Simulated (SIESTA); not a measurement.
## Predicting one run from its neighbours: the energy against the mesh, Si (R-3m, 2 atoms in the cell)

```
CELL_PARAMETERS angstrom
      0.00000     2.70735     2.70735
      2.70735     0.00000     2.70735
      2.70735     2.70735     0.00000
ATOMIC_POSITIONS crystal
  Si 0.00533 0.00533 0.00533
  Si 0.25000 0.25000 0.25000
```

Method of the run: GGA PBEsol, numerical atomic orbitals DZP, PseudoDojo PBEsol standard norm-conserving potentials (rewritten from UPF to PSML) (SIESTA).

Base settings: XC.functional = GGA; XC.authors = PBEsol; potentials = PseudoDojo PBEsol standard; PAO.BasisSize = DZP; PAO.EnergyShift = 0.01 Ry; MeshCutoff = 300 Ry; kgrid.MonkhorstPack = 8 8 8; OccupationFunction = FD; ElectronicTemperature = 116.05 K; MaxSCFIterations = 150.

The last step of the ladder, which sets the zero, is kgrid.MonkhorstPack = 23 23 23.

The starting cell has typed, rounded lattice constants, without a prior relaxation at this level. Its lattice was rescaled by up to half a per cent. One atom was moved a little off its site on purpose. Values carry the incompleteness of an atom-centred basis.

In a gapped crystal the sum over the mesh converges exponentially with the size of the supercell that the mesh stands for: ln(ΔF) = a + b·N.

| kgrid.MonkhorstPack | divisions along the first axis | F less the last step's (meV/atom) | ln of it |
|---|---|---|---|
| 4 4 4 | 4 | 99.13 | 4.596 |
| 5 5 5 | 5 | 34.19 | 3.532 |
| 6 6 6 | 6 | ? | ? |
| 7 7 7 | 7 | 5.12 | 1.633 |
| 8 8 8 | 8 | 2.13 | 0.756 |

**Question.** Fit the line to the 4 rows given and predict the withheld one.

**Answer.** Means: x̄ = 6.0000, ȳ = 2.6292. Σ(x − x̄)(y − ȳ) = -9.579 and Σ(x − x̄)² = 10.00, so b = -0.9579 and a = ȳ − b·x̄ = 8.3766; each further division cuts the miss by a factor of 2.6. The largest residual of the fitted rows is 0.055. At x = 6 the line gives 2.629, that is 13.9 meV/atom. The run gave 12.85 meV/atom, a miss of 1.05 meV/atom (8 %). The table is a window of a longer ladder. The rows were chosen because the form fits them, the withheld one included, so this shows the method and is no test of the form.

Left out of this page: 11 runs of the series outside the window shown, repeating another row's setting, or not comparable.
